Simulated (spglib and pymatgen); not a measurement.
Simulated powder pattern, Fe Kα, λ = 1.93735 Å (kinematic, ideal powder, no thermal factors, no anomalous dispersion; the 14 strongest lines at most, above 1 %, up to 2θ = 90°):

```csv
2θ (°),I/Imax (%)
25.82,54
25.91,26
36.53,26
36.91,100
37.15,24
53.09,34
53.28,18
60.00,13
60.13,12
66.00,19
66.33,12
66.74,11
66.81,25
78.55,18
```

Problem. Which structure gives this pattern?
A. KMnF3, P4/mbm (No. 127), a = b = 5.9081 Å, c = 8.3765 Å, α = β = γ = 90.00°
B. KCdF3, Pnma (No. 62), a = 6.1811 Å, b = 8.6414 Å, c = 6.0821 Å, α = β = γ = 90.00°
C. KMnF3, Pnma (No. 62), a = 5.8938 Å, b = 8.3366 Å, c = 5.9201 Å, α = β = γ = 90.00°
D. KBF4, Pnma (No. 62), a = 8.5337 Å, b = 5.3624 Å, c = 6.9410 Å, α = β = γ = 90.00°

Solution. B, KCdF3, Pnma (No. 62), a = 6.1811 Å, b = 8.6414 Å, c = 6.0821 Å, α = β = γ = 90.00°

Other candidates: KMnF3, DFT-relaxed, Materials Project mp-560382; KBF4, DFT-relaxed, Materials Project mp-4929; KMnF3, DFT-relaxed, Materials Project mp-558046.

Coordinates from mp-9628 of the Materials Project (computed, not measured). Worked out with spglib and pymatgen to 0.01 Å.
